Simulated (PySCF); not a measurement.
Gas-phase reaction: 2 SrCl + CF4 → SrCl2 + CF3 + SrF

Energies from PySCF (xtb for GFN2), thermal terms from the rigid-rotor harmonic-oscillator model, ideal gas at 1 bar. 'Table' is the NASA 1993 thermochemical table (part measured, part estimated). † marks an energy on the PBE0/def2-TZVP geometry and frequencies; other levels use their own. CCSD(T) freezes the core. Open shells (unrestricted): SrCl (multiplicity 2), CF3 (multiplicity 2), SrF (multiplicity 2); the rest are closed-shell singlets. GFN2 has no spin-polarisation term. Sr: scalar-relativistic def2 core potential, no spin-orbit coupling. CCSD(T) isn't extrapolated to the basis-set limit; its ΔH°(298 K) is -2.5 kJ in def2-SVP and -20.6 kJ in def2-TZVPP. The harmonic model lacks anharmonicity and excited electronic states, which grow with temperature; levels with a mode under 35 cm⁻¹ are left out. Soft modes under 120 cm⁻¹ make the harmonic entropy rough for SrCl2. The table's entry may be an old estimate for SrCl, SrCl2, CF3, SrF (not checked at source).

| level | ΔH°(298 K), kJ | minus table | ΔG°(2500 K), kJ |
|---|---|---|---|
| table | -57.2 | - | -196.8 |
| CCSD(T)/def2-TZVPP† | -20.6 | 36.6 | -151.1 |
| GFN2-xTB | 91.6 | 148.8 | -40.2 |
| M06-2X/def2-TZVP† | -12.0 | 45.2 | -142.6 |
| PBE0/def2-QZVP† | -46.4 | 10.8 | -176.9 |
| PBE0/def2-TZVP | -35.4 | 21.8 | -165.9 |
| ωB97X-V/def2-TZVP† | -45.3 | 11.9 | -175.8 |
